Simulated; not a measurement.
Checking a run of the unnamed code on NaSr4B3N6 (Im-3m, 14 atoms in the cell). The aim is a self-consistent single point with DFT, PBEsol, plane waves, default PAW files made with PBE.

Cell that was meant: a = 6.5744 Å, b = 6.5744 Å, c = 6.5744 Å, α = 109.47°, β = 109.47°, γ = 109.47°.

Part of the input:

Input for the unnamed code:
```yaml
    kind: paw
scf:
  occupations:
    method: fermi_dirac
    width: 1.0 eV
output:
  forces: true
  eigenvalues: true
```

Output, abridged:

```
WARN dft: RAYON_NUM_THREADS=1 ignored (pool sized by the plan → 1); use --threads N
   [... lines left out ...]
PAW frozen core: N, regenerated for the run's functional, and the local potential with it
Initial density: superposition of atomic densities (neutral atoms: chi_scale 0, normalization atom), corrected by the library's trained network
Initial wavefunctions: pseudopotential atomic-orbital guess
Eigensolver: davidson
Functional: x = pbesol(κ = 0.804, μ = 0.12345679012345678), c = pbesol(β = 0.046)
SCF iter   1: F=—  HF=-18192.293363 eV  |F-HF|=—  |Δ(HF+E_count)|=         —  Δρ=2.23e-2  dr2=1.72e0  ethr=1.77e-3  ⟨swp⟩=11.6  Hψ=5750  notcnv=0
all-band conjugate gradients solve this SCF's bands
preconditioner: auto → Kerker (q_TF=auto, 2.344 Å⁻¹)
SCF iter   2: F=—  HF=-18192.032337 eV  |F-HF|=—  |Δ(HF+E_count)|=   2.61e-1  Δρ=1.14e-2  dr2=5.56e-1  ethr=1.77e-3  ⟨swp⟩=1.0  Hψ=990  notcnv=0
   [... lines left out ...]
SCF iter   7: F=—  HF=-18191.909967 eV  |F-HF|=—  |Δ(HF+E_count)|=   1.54e-4  Δρ=3.69e-5  dr2=6.37e-6  ethr=9.81e-8  ⟨swp⟩=2.0  Hψ=1222  notcnv=0
SCF iter   8: F=—  HF=-18191.909966 eV  |F-HF|=—  |Δ(HF+E_count)|=   1.00e-6  Δρ=9.10e-6  dr2=2.84e-7  ethr=7.23e-9  ⟨swp⟩=2.0  Hψ=1491  notcnv=0
SCF iter   9: F=-18191.909966 eV  HF=-18191.909967 eV  |F-HF|=1.05e-8  |Δ(HF+E_count)|=   1.69e-8  Δρ=2.57e-6  dr2=2.61e-8  ethr=1.14e-10  ⟨swp⟩=8.8  Hψ=3240  notcnv=0
SCF 1 converged in 9 iterations: F = -18191.909966 eV  dr2 = 2.61e-8
Free energy (F): -18191.909966 eV
Internal energy: -18182.137924 eV  (E = F + TS)
E sigma→0 (E₀):  -18187.023945 eV
Entropy (-TS):   -9.772042 eV (-698.003 meV/atom)
Fermi energy:    8.063080 eV
--- Forces (eV/Å), atoms counted from 1 ---
  atom   1  Na    -0.00000000     0.00000000     0.00000000
  atom   2  Sr    -0.00000000    -0.00000000     0.00000000
  atom   3  Sr    -0.00000000     0.00000000     0.00000000
  atom   4  Sr    -0.00000000    -0.00000000     0.00000000
  atom   5  Sr    -0.00000000     0.00000000     0.00000000
  atom   6  B      0.00000000     0.00000000     0.00000000
  atom   7  B     -0.00000000    -0.00000000    -0.00000000
   [... lines left out ...]
  atom  14  N     -0.00000000    -0.00000000    -0.54127023
--- Stress (GPa, compression-positive) ---
        0.010891      -0.000000      -0.000000
        0.000000       0.010891      -0.000000
        0.000000      -0.000000       0.010891
  P = ⅓ Tr σ = 0.0109 GPa (0.109 kbar)
  The stress holds the Pulay correction. Without it, at fixed plane waves, as pw.x and ABINIT print it: P = -0.2669 GPa
```

### Question
Is this run sound? If not, what is wrong?

### Answer
The run is not sound. The fault is a smearing width that is far too large. A width of many tenths of an electronvolt moves electrons far across the Fermi level or the gap, and the free energy and its derivatives carry a large smearing term. To fix it, use a width small against the gap or band features. The run converged in 9 iterations without an error; against the sound input the free energy drops by 207 meV/atom, the pressure goes from -2.82 to 0.01 GPa and the largest force goes from 0.138 to 0.541 eV/Å.

An input that runs soundly differs in these lines (not the only fix; some lines may just follow from the change or write a value another way):
```diff
-    method: fermi_dirac
-    width: 1.0 eV
+    method: fixed
```

With that input, the run converged in 7 iterations: free energy E − TS (on the zero of these files) -18189.0084 eV; top of the valence band (on the code's own zero) 6.63 eV; gap on the k-point mesh 1.93 eV; pressure -2.82 GPa; largest force (vector length) 0.138 eV/Å (DFT, PBEsol, plane waves, default PAW files made with PBE).

On the sound input: the starting cell comes from a database of computed structures (which also holds hypothetical and non-ambient phases and stackings), without a prior relaxation at this level. The unnamed code's pressure includes its estimate of the finite-basis (Pulay) stress.
